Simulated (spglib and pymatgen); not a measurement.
**ScMnGe: one structure**

Space group P-62m (No. 189); a = b = 6.847 Å, c = 3.895 Å, α = β = 90.00°, γ = 120.00°

| atom | site | symmetry | x | y | z |
|---|---|---|---|---|---|
| Sc | 3g | m2m | 0.4092 | 0.4092 | 0.5000 |
| Mn | 3f | m2m | 0.0000 | 0.2501 | 0.0000 |
| Ge | 2c | -6.. | 0.3333 | 0.6667 | 0.0000 |
| Ge | 1b | -62m | 0.0000 | 0.0000 | 0.5000 |

Which reflections appear in the electron diffraction pattern down [100]?

one of each Friedel pair, out to 0.77 1/Å (kinematic intensities, thin crystal, no double diffraction; above 0.5 % of the strongest):

```tsv
hkl	g (1/Å)	d (Å)	I (%)
001	0.257	3.895	2.9
011	0.307	3.256	0.5
0 1 -1	0.307	3.256	0.5
020	0.337	2.965	1.8
021	0.424	2.359	42
0 2 -1	0.424	2.359	42
030	0.506	1.977	37
002	0.513	1.948	100
031	0.567	1.763	0.8
0 3 -1	0.567	1.763	0.8
040	0.675	1.482	5.2
032	0.721	1.387	18
0 3 -2	0.721	1.387	18
041	0.722	1.386	0.8
0 4 -1	0.722	1.386	0.8
003	0.770	1.298	1.0
```

The structure is the DFT-relaxed one (GGA, GGA+U or r2SCAN) of Materials Project entry mp-1079729. (spglib and pymatgen; tolerance 0.01 Å.)
